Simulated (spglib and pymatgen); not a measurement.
**Cs2KVF6 in Fm-3m**

```cif
data_Cs8F24K4V4
_chemical_formula_sum 'K4 Cs8 V4 F24'
_space_group_name_H-M_alt 'Fm-3m'
_space_group_IT_number 225
_space_group_name_Hall '-F 4 2 3'
_cell_length_a 9.22960
_cell_length_b 9.22960
_cell_length_c 9.22960
_cell_angle_alpha 90.000
_cell_angle_beta 90.000
_cell_angle_gamma 90.000
loop_
_atom_site_label
_atom_site_type_symbol
_atom_site_symmetry_multiplicity
_atom_site_Wyckoff_symbol
_atom_site_fract_x
_atom_site_fract_y
_atom_site_fract_z
_atom_site_occupancy
K1 K 4 a 0.00000 0.00000 0.00000 1
Cs1 Cs 8 c 0.25000 0.25000 0.25000 1
V1 V 4 b 0.50000 0.50000 0.50000 1
F1 F 24 e 0.00000 0.00000 0.28429 1
```

Q: Decompose the zone-centre vibrations into irreducible representations and say which are IR or Raman active.

A: Point group m-3m, 10 atoms in the primitive cell, 30 modes. Γ = A1g + Eg + T1g + 2T2g + 5T1u + T2u. Acoustic: T1u. IR active: 4T1u. Raman active: A1g + Eg + 2T2g. Silent: T1g + T2u. (Labels as in phonopy's character tables, standard setting.)

Structure: Materials Project mp-558895, relaxed with DFT. Worked out with spglib and pymatgen to 0.01 Å.
